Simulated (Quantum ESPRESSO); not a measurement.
## A self-consistent single point of As (R-3m, 2 atoms in the cell) with Quantum ESPRESSO

Method: PBE, GBRV 1.5 ultrasoft (PBE) pseudopotentials (plane waves; Quantum ESPRESSO).

Input:

```fortran
&control
   calculation = 'scf'
   prefix = 'scf'
   outdir = './work'
   pseudo_dir = './'
   verbosity = 'high'
   tprnfor = .true.
   tstress = .true.
/
&system
   ibrav = 0
   celldm(1) = 7.8487814888
   nat = 2
   ntyp = 1
   ecutwfc = 40
   ecutrho = 200
   occupations = 'smearing'
   smearing = 'fd'
   degauss = 0.0073499
/
&electrons
   conv_thr = 1.0d-10
/
ATOMIC_SPECIES
As    74.9216  as_pbe_v1.uspp.F.UPF
ATOMIC_POSITIONS crystal
As    0.2270000000    0.2270000000    0.2270000000
As    0.7730000000    0.7730000000    0.7730000000
K_POINTS automatic
9 9 9  0 0 0
CELL_PARAMETERS alat
   0.8905400647    -0.4549048177     0.0000000342
   0.8905400647     0.4549048177     0.0000000342
   0.6581659952     0.0000000000     0.7528728463
```

Log, with long lists cut:

```
     Message from routine setup:
     using ibrav=0 with symmetry is DISCOURAGED, use correct ibrav instead
     G-vector sticks info
     --------------------
     sticks:   dense  smooth     PW     G-vecs:    dense   smooth      PW
     Sum         791     635    205                14089    10083    1869

     bravais-lattice index     =            0
     lattice parameter (alat)  =       7.8488  a.u.
     unit-cell volume          =     294.9391 (a.u.)^3
     number of atoms/cell      =            2
     number of atomic types    =            1
     number of electrons       =        10.00
     number of Kohn-Sham states=            9
     kinetic-energy cutoff     =      40.0000  Ry
     charge density cutoff     =     200.0000  Ry
     scf convergence threshold =      1.0E-10
     mixing beta               =       0.7000
     number of iterations used =            8  plain     mixing
     Exchange-correlation= SLA  PW   PBE  PBE
                           (   1   4   3   4   0   0   0)

     crystal axes: (cart. coord. in units of alat)
               a(1) = (   0.890540  -0.454905   0.000000 )
               a(2) = (   0.890540   0.454905   0.000000 )
               a(3) = (   0.658166   0.000000   0.752873 )

     reciprocal axes: (cart. coord. in units 2 pi/alat)
               b(1) = (  0.561457 -1.099131 -0.490829 )
               b(2) = (  0.561457  1.099131 -0.490829 )
               b(3) = ( -0.000000  0.000000  1.328246 )

     ./as_pbe_v1.uspp.F.UPF
     Pseudo is Ultrasoft + core correction, Zval =  5.0
     Using radial grid of  875 points,  6 beta functions with:
     Q(r) pseudized with  8 coefficients,  rinner =    1.300   1.300   1.300
                                                       1.300   1.300

     atomic species   valence    mass     pseudopotential
     As                5.00    74.92160     As( 1.00)

      4 Sym. Ops., with inversion, found

   Cartesian axes

     site n.     atom                  positions (alat units)
         1        As     tau(   1) = (   0.5537089   0.0000000   0.1709022  )
         2        As     tau(   2) = (   1.8855373   0.0000000   0.5819708  )

   Crystallographic axes

     site n.     atom                  positions (cryst. coord.)
         1        As     tau(   1) = (  0.2270000  0.2270000  0.2270000  )
         2        As     tau(   2) = (  0.7730000  0.7730000  0.7730000  )

     number of k points=   205  Fermi-Dirac smearing, width (Ry)=  0.0073
                       cart. coord. in units 2pi/alat
        k(    1) = (   0.0000000   0.0000000   0.0000000), wk =   0.0027435
        k(    2) = (  -0.0000000   0.0000000   0.1475828), wk =   0.0054870
        k(    3) = (  -0.0000000   0.0000000   0.2951657), wk =   0.0054870
   [... 202 lines left out ...]

     Dense  grid:    14089 G-vectors     FFT dimensions: (  36,  36,  36)

     Smooth grid:    10083 G-vectors     FFT dimensions: (  32,  32,  32)

     Initial potential from superposition of free atoms

     starting charge       9.9995, renormalised to      10.0000

     Self-consistent Calculation

     iteration #  1     ecut=    40.00 Ry     beta= 0.70
     Davidson diagonalization with overlap

---- Real-time Memory Report at c_bands before calling an iterative solver
            87 MiB given to the printing process from OS
            51 MiB allocation reported by mallinfo(arena+hblkhd)
------------------
     ethr =  1.00E-02,  avg # of iterations =  5.4

     Threshold (ethr) on eigenvalues was too large:
     Diagonalizing with lowered threshold

     Davidson diagonalization with overlap

---- Real-time Memory Report at c_bands before calling an iterative solver
           124 MiB given to the printing process from OS
            55 MiB allocation reported by mallinfo(arena+hblkhd)
------------------
     ethr =  1.11E-04,  avg # of iterations =  3.3

     total energy              =     -80.54387786 Ry
     estimated scf accuracy    <       0.01100240 Ry

     iteration #  2     ecut=    40.00 Ry     beta= 0.70
     Davidson diagonalization with overlap

---- Real-time Memory Report at c_bands before calling an iterative solver
           128 MiB given to the printing process from OS
            58 MiB allocation reported by mallinfo(arena+hblkhd)
------------------
     ethr =  1.10E-04,  avg # of iterations =  1.0

     total energy              =     -80.54416993 Ry
     estimated scf accuracy    <       0.00083046 Ry

     iteration #  3     ecut=    40.00 Ry     beta= 0.70
     Davidson diagonalization with overlap

---- Real-time Memory Report at c_bands before calling an iterative solver
           128 MiB given to the printing process from OS
            58 MiB allocation reported by mallinfo(arena+hblkhd)
------------------
     ethr =  8.30E-06,  avg # of iterations =  3.0

     total energy              =     -80.54426173 Ry
     estimated scf accuracy    <       0.00000366 Ry

   [... 2 blocks of this kind left out ...]

     iteration #  6     ecut=    40.00 Ry     beta= 0.70
     Davidson diagonalization with overlap

---- Real-time Memory Report at c_bands before calling an iterative solver
           129 MiB given to the printing process from OS
            59 MiB allocation reported by mallinfo(arena+hblkhd)
------------------
     ethr =  6.75E-10,  avg # of iterations =  4.0

     total energy              =     -80.54429770 Ry
     estimated scf accuracy    <          5.6E-09 Ry

     iteration #  7     ecut=    40.00 Ry     beta= 0.70
     Davidson diagonalization with overlap

---- Real-time Memory Report at c_bands before calling an iterative solver
           129 MiB given to the printing process from OS
            59 MiB allocation reported by mallinfo(arena+hblkhd)
------------------
     ethr =  5.62E-11,  avg # of iterations =  3.9

     End of self-consistent calculation

          k = 0.0000 0.0000 0.0000 (  1243 PWs)   bands (ev):

    -7.4839   1.5193   4.9326   5.4722   5.4722   9.1371  10.3447  10.3447
    14.3227

     occupation numbers
     1.0000   1.0000   1.0000   1.0000   1.0000   0.0000   0.0000   0.0000
     0.0000

          k =-0.0000 0.0000 0.1476 (  1257 PWs)   bands (ev):

    -7.3209   0.9834   4.9649   5.3517   5.4104   9.3818  10.0337  10.2017
    13.4269

     occupation numbers
     1.0000   1.0000   1.0000   1.0000   1.0000   0.0000   0.0000   0.0000
     0.0000

   [... 203 blocks of this kind left out ...]

     the Fermi energy is     7.4639 ev

!    total energy              =     -80.54429770 Ry
     estimated scf accuracy    <          8.2E-11 Ry
     smearing contrib. (-TS)   =      -0.00044020 Ry
     internal energy E=F+TS    =     -80.54385750 Ry

     The total energy is F=E-TS. E is the sum of the following terms:
     one-electron contribution =       7.56999995 Ry
     hartree contribution      =       1.44784418 Ry
     xc contribution           =     -63.06760792 Ry
     ewald contribution        =     -26.49409371 Ry

     convergence has been achieved in   7 iterations

     Forces acting on atoms (cartesian axes, Ry/au):

     atom    1 type  1   force =     0.00767745    0.00000000    0.00236971
     atom    2 type  1   force =    -0.00767745    0.00000000   -0.00236971

     Total force =     0.011363     Total SCF correction =     0.000007

          total   stress  (Ry/bohr**3)                   (kbar)     P=       24.54
   0.00013854   0.00000000  -0.00001373           20.38        0.00       -2.02
  -0.00000000   0.00018303   0.00000000           -0.00       26.93        0.00
  -0.00001373   0.00000000   0.00017881           -2.02        0.00       26.30

   JOB DONE.
```

The run converged in 7 iterations.

The starting cell has typed, rounded lattice constants, without a prior relaxation at this level. Its lattice was rescaled by up to half a per cent.
